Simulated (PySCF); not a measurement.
Gas-phase reaction: Mo₂O₆ + 2 H₂O₂ = 2 MoO₂(OH)₂ + 2 O

Energies from PySCF, thermal terms from the rigid-rotor harmonic-oscillator model, ideal gas at 1 bar. S°(298 K) at PBE0/def2-TZVP differs from the NASA 1993 table for H₂O₂ (-8 J/mol/K); whether the harmonic model or the table's entry is off was not settled. † marks an energy on the PBE0/def2-TZVP geometry and frequencies. CCSD(T) freezes the core. Open shells (unrestricted): O (multiplicity 3, electronic degeneracy 9); the rest are closed-shell singlets. Spin-orbit splitting is ignored; it lowers the true energy and changes the entropy of O. B3LYP is the form with VWN-RPA correlation. Mo: scalar-relativistic def2 core potential, no spin-orbit coupling. No R ln 2 is added for the mirror-image form of H₂O₂, MoO₂(OH)₂. CCSD(T) isn't extrapolated to the basis-set limit. The harmonic model lacks anharmonicity and excited electronic states, which grow with temperature; levels with a mode under 35 cm⁻¹ are left out. Internal rotation in H₂O₂ is treated as a harmonic vibration of one conformer, which makes the entropy rough. Soft modes under 120 cm⁻¹ make the harmonic entropy rough for Mo₂O₆. Warning, large T1 diagnostic: Mo₂O₆, MoO₂(OH)₂ (CCSD(T)/def2-SVP†).

ΔH° and ΔS° at 298 K: B3LYP/def2-TZVP† 151 kJ, 148 J/K; BLYP/def2-TZVP† 211 kJ, 148 J/K; CCSD(T)/def2-SVP† 112 kJ, 148 J/K.

Task: With the heat capacities included, give log10 K (1 bar) at 500, 1200, 1400, 1600, 2000 K from B3LYP/def2-TZVP†, BLYP/def2-TZVP†, CCSD(T)/def2-SVP†.

Result: 
| T (K) | B3LYP/def2-TZVP† | BLYP/def2-TZVP† | CCSD(T)/def2-SVP† |
|---|---|---|---|
| 500 | -7.8 | -14.1 | -3.7 |
| 1200 | 2.1 | -0.5 | 3.8 |
| 1400 | 3.2 | 1.0 | 4.7 |
| 1600 | 4.0 | 2.1 | 5.3 |
| 2000 | 5.2 | 3.6 | 6.2 |
